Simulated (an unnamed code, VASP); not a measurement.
## GaCuAsCl in two plane-wave programs

One calculation is typed for both programs; each brings its own data sets. How far apart do they land? Of the first pair: The structure shown is the start of the unnamed-code relaxation below; VASP solves that cell, so the two are compared at the walk's first step.

Method: plane waves, with VASP 6.6.1 beside it; PBE, in the unnamed code.

**1. Set-up**

The cell holds 16 atoms: 4 Ga, 4 As, 4 Cu and 4 Cl. Cell: a = 3.890 Å, b = 3.890 Å, c = 22.645 Å, α = 90.0°, β = 90.0°, γ = 90.0°. It derives from GaAs and CuCl. As first built, before any earlier steps moved the atoms or strained the cell (in the runner's words): kind superlattice; a GaAs; b CuCl; planes_each 8; in_plane_lattice_ang 5.501. The structure's axis is c.

**2. The unnamed code: relaxation, PBE**

The unnamed code runs on its default PAW (the set named soft_2) files.

The two programs are compared at the cell with which this relaxation starts, whose forces are those of its first step.

Input file input.yaml:

```yaml
crystal:
  lattice:
    - [3.8897944033, 0.0, 0.0]
    - [0.0, 3.8897944033, 0.0]
    - [0.0, 0.0, 22.64534]
  atoms:
    - { symbol: Ga, position: [0.0, 0.0, 0.0] }
    - { symbol: As, position: [0.5, 0.0, 0.0642700662] }
    - { symbol: Ga, position: [0.5, 0.5, 0.1285401323] }
    - { symbol: As, position: [0.0, 0.5, 0.1928101985] }
    - { symbol: Ga, position: [0.0, 0.0, 0.2570802646] }
    - { symbol: As, position: [0.5, 0.0, 0.3213503308] }
    - { symbol: Ga, position: [0.5, 0.5, 0.385620397] }
    - { symbol: As, position: [0.0, 0.5, 0.4498904631] }
    - { symbol: Cu, position: [0.0, 0.0, 0.5141605293], spin: 0.6 }
    - { symbol: Cl, position: [0.5, 0.0, 0.5748904631] }
    - { symbol: Cu, position: [0.5, 0.5, 0.635620397], spin: 0.6 }
    - { symbol: Cl, position: [0.0, 0.5, 0.6963503308] }
    - { symbol: Cu, position: [0.0, 0.0, 0.7570802646], spin: 0.6 }
    - { symbol: Cl, position: [0.5, 0.0, 0.8178101985] }
    - { symbol: Cu, position: [0.5, 0.5, 0.8785401323], spin: 0.6 }
    - { symbol: Cl, position: [0.0, 0.5, 0.9392700662] }
magnetization:
  spin_polarized: true
kpoints:
  mp_grid: { grid: [6, 6, 1] }
scf:
  occupations: { method: fermi_dirac, width: 0.02 }
  n_extra_bands: 16
hamiltonian:
  xc: pbe
  pseudopotentials: { kind: paw }
output:
  forces: true
relax:
  f_tol: 0.03
  max_steps: 40
  cell: { fix: [a, b, angles] }
```

Launch:

```
dft run input.yaml --threads 8 --pin off --max-ram 12288MiB --backend cpu --events-out ev --progress --plain --runs-dir out
```

Numbers of over 12 decimals in the logs are rounded to 6 here.

What it wrote:

```text
Warning: the band count 124 (scf.n_extra_bands) hosts the net moment |M| = 2.4000 μB (N_el = 216) but caps the reachable moment at 2·n_bands − N_el = 32.0000 μB, below the 132 bands that the automatic rule leaves for it — a moment growing past the seed, or the majority channel's smearing tail, pins there with fewer empty majority states than that count leaves; raise or omit scf.n_extra_bands unless the cap is intended
scf.n_extra_bands = 16 over 108 filled bands (N_el = 216.0): the run solves 124 bands
Engine: dft, aarch64-unknown-linux-gnu
Pseudopotentials: kind: paw
Pseudopotential: Ga, paw, valence charge 13, recommended cutoff 420 eV (normal), Ga.paw
Pseudopotential: As, paw, valence charge 15, recommended cutoff 420 eV (normal), As.paw
Pseudopotential: Cu, paw, valence charge 19, recommended cutoff 420 eV (normal), Cu.paw
Pseudopotential: Cl, paw, valence charge 7, recommended cutoff 420 eV (normal), Cl.paw
Functional definition: PBE
  parameter kappa = 0.804
  parameter beta = 0.066725
  exchange = pbe_x(kappa = kappa, mu = beta*pi^2/3)
  correlation = pbe_c(beta = beta)
Crystal: 16 atoms, lattice volume = 342.635 Å³
Basis set: ecut = 420 eV, 6779 PW (Γ), exchange–correlation on 54×54×320 points (8 copies of the dense FFT grid, shifted against one another)
Bands: 124, of which v1, the nominal top of the filled ones, is band 108 counted from 1 (107 counted from 0)
Symmetry: 4 space group operations
Space group: Pmm2 (ITA 25), of the structure as read, at distance tolerance 7.0e-5 Å
Magnetic group: BNS 25.57 (UNI 155), of the structure as read, at distance tolerance 7.0e-5 Å
k-points: 16 of 36
Non-local potential: Ga, projectors of the file, l = 0: 2, l = 1: 2, l = 2: 3, l = 3: 1
Non-local potential: As, projectors of the file, l = 0: 2, l = 1: 2, l = 2: 3, l = 3: 1
Non-local potential: Cu, projectors of the file, l = 0: 3, l = 1: 2, l = 2: 3, l = 3: 1
Non-local potential: Cl, projectors of the file, l = 0: 2, l = 1: 2, l = 2: 2
PAW form: soft (Blöchl's): semilocal exchange-correlation on the pseudo side does not see the compensation charge
PAW one-centre angular grid: Ga, 590 points (default); XC on 64 Gauss nodes
PAW one-centre angular grid: As, 590 points (default); XC on 64 Gauss nodes
PAW one-centre angular grid: Cu, 590 points (default); XC on 64 Gauss nodes
PAW one-centre angular grid: Cl, 110 points (default); XC on 64 Gauss nodes
Initial density: superposition of atomic densities (chi_scale 0.1, normalization cell, long waves of neutral atoms (reshape's long-wave potential 16.44 eV rms, cloud 2.24 Å wide))
Starting moments: Σ|m| = 2.4 μB on 4 of 16 sites
Initial wavefunctions: pseudopotential atomic-orbital guess
Functional: x = pbe(κ = 0.804, μ = 0.219515), c = pbe(β = 0.066725)
SCF iter   1: F=—  HF=-65384.008274 eV  |F-HF|=—  |Δ(HF+E_count)|=         —  Δρ=3.93e-2 (↑3.93e-2 ↓3.27e-2)  dr2=3.94e1  dr2_m=1.77e0  M=0.465 μB ∫|m|=0.729 μB  β_m=0.30  ethr=3.10e-3  ⟨swp⟩=6.0  Hψ=13614  notcnv=0
preconditioner: auto → Kerker (q_TF=auto, 2.526 Å⁻¹)  [metal: Δε(μ)=0.019 eV  Ē_g=11.469 eV  σ=0.020 eV  W_gap=0.23  n_scr=106 (ndim 8)  ℏωp=24.1 eV  f_vac=0.074  D(μ)=5.99/eV (n_scr^D=32)]
spin=Collinear: Kerker preconditioning applied to the charge; magnetization (m = ρ↑ − ρ↓) channel mixes plain (no charge-response kernel on spin).
SCF iter   2: F=—  HF=-65382.252794 eV  |F-HF|=—  |Δ(HF+E_count)|=    1.76e0  Δρ=2.73e-2 (↑2.54e-2 ↓2.73e-2)  dr2=2.69e1  dr2_m=1.15e0  M=0.334 μB ∫|m|=0.540 μB  β_m=0.30  ethr=3.10e-3  ⟨swp⟩=2.0  Hψ=5602  notcnv=0  defer=277
preconditioner: auto → Resta (q_TF=auto, 2.526 Å⁻¹)  ε∞=5.5  [insulator: Δε(μ)=0.053 eV  Ē_g=11.357 eV  σ=0.020 eV  W_gap=0.55  n_scr=106 (ndim 8)  ℏωp=24.1 eV  f_vac=0.073  D(μ)=2.49/eV (n_scr^D=8)  ε∞_Penn≈5.5]
spin=Collinear: Resta preconditioning applied to the charge; magnetization (m = ρ↑ − ρ↓) channel mixes plain (no charge-response kernel on spin).
SCF iter   3: F=—  HF=-65381.325829 eV  |F-HF|=—  |Δ(HF+E_count)|=   9.27e-1  Δρ=7.37e-2 (↑4.65e-2 ↓7.37e-2)  dr2=1.43e2  dr2_m=1.30e0  M=0.999 μB ∫|m|=1.170 μB  β_m=0.30  ethr=3.10e-3  ⟨swp⟩=3.4  Hψ=9722  notcnv=0  defer=292
SCF iter   4: F=—  HF=-65379.836173 eV  |F-HF|=—  |Δ(HF+E_count)|=    1.49e0  Δρ=2.57e-2 (↑1.46e-2 ↓2.57e-2)  dr2=8.75e0  dr2_m=8.69e-1  M=0.000 μB ∫|m|=0.238 μB  β_m=0.30  ethr=3.10e-3  ⟨swp⟩=2.4  Hψ=6237  notcnv=0  defer=268
SCF iter   5: F=—  HF=-65379.311830 eV  |F-HF|=—  |Δ(HF+E_count)|=   5.24e-1  Δρ=1.81e-2 (↑9.28e-3 ↓1.81e-2)  dr2=2.57e0  dr2_m=4.24e-1  M=0.091 μB ∫|m|=0.234 μB  β_m=0.30  ethr=3.10e-3  ⟨swp⟩=2.1  Hψ=5421  notcnv=0  defer=316
SCF iter   6: F=—  HF=-65379.257566 eV  |F-HF|=—  |Δ(HF+E_count)|=   5.43e-2  Δρ=1.14e-2 (↑8.08e-3 ↓1.14e-2)  dr2=1.73e0  dr2_m=2.38e-1  M=0.037 μB ∫|m|=0.156 μB  β_m=0.30  ethr=1.19e-3  ⟨swp⟩=3.2  Hψ=6662  notcnv=0  defer=306
[...]
SCF iter  13: F=—  HF=-65379.604070 eV  |F-HF|=—  |Δ(HF+E_count)|=   2.49e-4  Δρ=9.08e-7 (↑9.08e-7 ↓9.02e-7)  dr2=2.03e-8  dr2_m=2.28e-13  M=0.000 μB ∫|m|=0.000 μB  β_m=0.45  ethr=3.65e-12  ⟨swp⟩=3.0  Hψ=8360  notcnv=0
[...]
SCF iter  25: F=—  HF=-65379.604070 eV  |F-HF|=—  |Δ(HF+E_count)|=  1.31e-10  Δρ=5.08e-8 (↑5.08e-8 ↓4.97e-8)  dr2=2.61e-10  dr2_m=3.65e-15  M=0.000 μB ∫|m|=0.000 μB  β_m=0.62  ethr=1.00e-12  ⟨swp⟩=1.0  Hψ=3968  notcnv=0
SCF iter  26: F=—  HF=-65379.604070 eV  |F-HF|=—  |Δ(HF+E_count)|=  5.82e-11  Δρ=7.75e-8 (↑7.75e-8 ↓7.69e-8)  dr2=4.22e-10  dr2_m=7.01e-16  M=0.000 μB ∫|m|=0.000 μB  β_m=0.49  ethr=1.00e-12  ⟨swp⟩=1.0  Hψ=3968  notcnv=0
SCF iter  27: F=-65379.604070 eV  HF=-65379.604070 eV  |F-HF|=7.28e-11  |Δ(HF+E_count)|=  3.64e-11  Δρ=2.35e-8 (↑2.35e-8 ↓2.35e-8)  dr2=7.42e-11  dr2_m=4.81e-16  M=0.000 μB ∫|m|=0.000 μB  ethr=1.00e-12  ⟨swp⟩=2.0  Hψ=11420  notcnv=0
the starting moments were not kept: the SCF closed with an absolute magnetisation of 3.1e-7 μB, where they sum to 2.4 μB in size (4 sites). That is at most 0.1 of that sum. Measured as dr2_m measures the in/out step, that magnetisation stands 1.1e-14 eV from none, at or under the dr2_threshold of 1.6e-10 eV: it is no larger than a step whose dr2_m would equal this threshold.
SCF 7 converged in 27 iterations: F = -65379.604070 eV  dr2 = 7.42e-11
relax step   7: F+E_penalty+E_count = -65379.60406984 eV  Δ(F+E_penalty+E_count) = -2.298e-3 eV  max|allowed force component| = 1.390e-2 eV/Å  Δτ_max = 0.0000 Å  P = +1.491 GPa  Ω = 352.031 Å³  fix = [a, b, alpha, beta, gamma]  reactions: a +2.521, b +1.963 GPa  stress off target by 9.45e-3 GPa on what of the cell is left free  SCF on the basis re-selected at this cell (its energy is not comparable with the rows above)  (27 SCF iters)
basis re-selected at this cell: Δ(F+E_penalty+E_count) = -2.298e-3 eV, ΔP = -0.003 GPa vs the last step (what re-selecting the basis moved, of the pressure what is left beyond the Pulay correction that the steps carried, after the strain that the cell walked since its last selection, with what the two solves' SCF thresholds leave and, on support functions, any second-order correction that the steps lacked; it is no m [...]
SCF converged after 27 iterations
Magnetization: 0.0000 μB (108.0000 up, 108.0000 down)
Absolute magnetization: 0.0000 μB (∫|ρ↑−ρ↓|, with the PAW one-centre terms)
Spin contamination: 0.0000 ħ² per cell (⟨S²⟩ above its minimum at these occupations)
Per-site moments (μB) at R_I (Å): [(-2.4982545900300222e-8, 1.019022), (-1.4896042365412225e-8, 1.019022), (-1.865411131509794e-9, 1.006317), (-4.365527296055526e-9, 1.006317), (4.6285483610416384e-10, 1.003011), (1.1018127701862131e-9, 1.003011), (-1.5886307657414255e-9, 1.002149), (3.8765846556184433e-8, 0.973582), (5.73097037936701e-8, 0.973582), (4.75153746844921e-10, 0.945481), (3.9879636175493405e-9, 0.945481), (-1.0657021623447261e-10, 0.953555), (-7.496224833957068e-10, 0.953555), (-1.130941687338975e-9, 0.962528), (-2.0072764910714863e-9, 0.962528), (-1.3752362024446816e-8, 0.975389)]
Free energy (F): -65379.604070 eV
Harris-Foulkes:  -65379.604070 eV  (|F-HF|=7.28e-11)
Internal energy: -65379.597752 eV  (E = F + TS)
E sigma→0 (E₀):  -65379.600911 eV
Entropy (-TS):   -0.006318 eV (-0.395 meV/atom)
Fermi energy:    7.621740 eV
--- Per-component energies (eV) ---
  E_band       = -3422.251004
  E_kinetic    = 2719.670464
  E_local      = -41747.362473  (includes V_loc(G=0)·N_el)
  E_nonlocal   = 749.155422
  E_hartree    = 19472.197297
  E_xc         = -1369.275139
  E_vxc        = -1484.793664  (∫ρ·V_xc dr)
  E_paw        = -24634.285336  (= ΣΔE_a)
  E_vpaw       = -2603.316772  (= ΣTr[D̂ρ^β])
  E_aug_tail   = 0.001159  (compensation charges beyond the density's cutoff)
  E_ewald      = -20569.699147
  E_smearing   = -0.006318  (= −TS)
  E_closure    = 0.000000  (closes the sum)
  Σ components = -65379.604070   (vs F -65379.604070, Δ=0.00e0)
--- Forces (eV/Å), atoms counted from 1 ---
  atom   1  Ga     0.00000000    -0.00000000     0.01389803
  atom   2  As     0.00000000    -0.00000000     0.00456622
  atom   3  Ga    -0.00000000     0.00000000    -0.00100134
  atom   4  As     0.00000000    -0.00000000     0.00069837
  atom   5  Ga    -0.00000000     0.00000000    -0.00388169
  atom   6  As    -0.00000000     0.00000000    -0.00094440
  atom   7  Ga    -0.00000000     0.00000000    -0.00326989
  atom   8  As    -0.00000000     0.00000000    -0.00496852
  atom   9  Cu     0.00000000    -0.00000000     0.00521485
  atom  10  Cl    -0.00000000     0.00000000    -0.00131693
  atom  11  Cu     0.00000000    -0.00000000     0.00659109
  atom  12  Cl    -0.00000000     0.00000000    -0.00152679
  atom  13  Cu    -0.00000000     0.00000000    -0.00280095
  atom  14  Cl     0.00000000    -0.00000000     0.00076240
  atom  15  Cu    -0.00000000     0.00000000    -0.00010672
  atom  16  Cl    -0.00000000     0.00000000    -0.01192334
  max |Σ_I F_I| component: 9.61e-6 eV/Å
--- Stress (GPa, compression-positive) ---
        2.521062       0.000000       0.000000
        0.000000       1.962609       0.000000
        0.000000       0.000000      -0.009448
  P = ⅓ Tr σ = 1.4914 GPa (14.914 kbar)
--- Relaxed structure (6 steps of the walk, 6 accepted, 1 SCFs on fresh bases) ---
  F+E_penalty+E_count = -65379.60406984 eV   max|allowed force component| = 1.390e-2 eV/Å   (the final SCF, on the basis selected at the relaxed cell)
  cell:  # Å, volume = 352.0308 Å³
    - [3.8897944033, 0, 0]
    - [0, 3.8897944033, 0]
    - [0, 0, 23.266305]
  atoms:
    - { symbol: Ga, position: [3.3829156423271335e-18, 0, 0.00348929] }
    - { symbol: As, position: [0.5, 0, 0.068956] }
    - { symbol: Ga, position: [0.5, 0.5, 0.135070] }
    - { symbol: As, position: [5.3873962092673615e-18, 0.5, 0.198367] }
    - { symbol: Ga, position: [6.562638570302286e-18, 0, 0.263849] }
    - { symbol: As, position: [0.5, 0, 0.326574] }
    - { symbol: Ga, position: [0.5, 0.5, 0.392056] }
    - { symbol: As, position: [4.5958522541504115e-18, 0.5, 0.454631] }
    - { symbol: Cu, position: [-1.9962330140783305e-18, 0, 0.512102] }
    - { symbol: Cl, position: [0.5, 0, 0.581700] }
    - { symbol: Cu, position: [0.5, 0.5, 0.633829] }
    - { symbol: Cl, position: [-7.554239089444243e-19, 0.5, 0.695571] }
    - { symbol: Cu, position: [-7.569430687705598e-18, 0.0, 0.749273] }
    - { symbol: Cl, position: [0.5, 0, 0.809730] }
    - { symbol: Cu, position: [0.5, 0.5, 0.865143] }
    - { symbol: Cl, position: [-1.5827557906668103e-17, 0.5, 0.922945] }
```

It took 4.1 min on 8 threads of Arm Neoverse V2, shared host; peak memory 2.4 GiB.

(Part 1 of 3 ends here.)

[Lines on the potential files, build, host, timing and source positions are cut from VASP's logs without a mark.]

[Logs are printed without paths, hosts, clocks, repeated set-up lines and the standing remarks that a program may print on its own settings, such as how far it seeks lower states.]

[Hosts, paths, dates, database ids (printed as entryN), source tags and the programs' standing remarks are cut or masked in the printed files.]

[VASP runs that did not converge can be left out without a line of their own.]
